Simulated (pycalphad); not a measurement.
Source of the numbers: pycalphad with the COST 507 light-alloy database (1999); pressure 1 atm. These are 1990s assessments: newer ones move some temperatures and phases.

Q: How does the equilibrium phase assembly of Zr-2.021Sn (wt.%) change on cooling from 1727 °C to 227 °C?

A: 
```json
[
 {"T (°C)": "914.4", "phases above": "bcc", "phases below": "bcc + hcp"},
 {"T (°C)": "885.7", "phases above": "bcc + hcp", "phases below": "hcp"},
 {"T (°C)": "714.4", "phases above": "hcp", "phases below": "hcp + SNZR4"}
]
```
Changes were sought between steps of 50 K, so a narrower field can be missed. At the top of the range, 1727 °C, the alloy is not yet fully liquid: it holds bcc.

Database names, with the compositions (at.%) that they take in these runs: SNZR4: Zr 80 Sn 20.
